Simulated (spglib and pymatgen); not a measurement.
## Er$_{2}$Fe$_{6}$Co$_{6}$P$_{7}$ in P-6

Space group P-6 (No. 174); a = b = 8.982 Å, c = 3.607 Å, α = β = 90.00°, γ = 120.00°

```tsv
atom	site	symmetry	x	y	z
Er	1b	-6..	0.0000	0.0000	0.5000
Er	1c	-6..	0.3333	0.6667	0.0000
Fe	3k	m..	0.4468	0.2366	0.5000
Fe	3k	m..	0.1004	0.3835	0.5000
Co	3j	m..	0.2347	0.2710	0.0000
Co	3j	m..	0.5122	0.0595	0.0000
P	1e	-6..	0.6667	0.3333	0.0000
P	3k	m..	0.0702	0.6241	0.5000
P	3j	m..	0.2581	0.0354	0.0000
```

### Question
List all atoms of the conventional cell.

### Answer
21 atoms, in fractional coordinates:

```csv
atom,x,y,z
Er,0.0000,0.0000,0.5000
Er,0.3333,0.6667,0.0000
Fe,0.4468,0.2366,0.5000
Fe,0.7634,0.2102,0.5000
Fe,0.7898,0.5532,0.5000
Fe,0.1004,0.3835,0.5000
Fe,0.2831,0.8996,0.5000
Fe,0.6165,0.7169,0.5000
Co,0.0363,0.7653,0.0000
Co,0.2347,0.2710,0.0000
Co,0.7290,0.9637,0.0000
Co,0.5122,0.0595,0.0000
Co,0.5473,0.4878,0.0000
Co,0.9405,0.4527,0.0000
P,0.6667,0.3333,0.0000
P,0.0702,0.6241,0.5000
P,0.3759,0.4461,0.5000
P,0.5539,0.9298,0.5000
P,0.2581,0.0354,0.0000
P,0.7773,0.7419,0.0000
P,0.9646,0.2227,0.0000
```

Structure: Materials Project mp-1225690, relaxed with DFT. By spglib and pymatgen, symprec 0.01 Å.
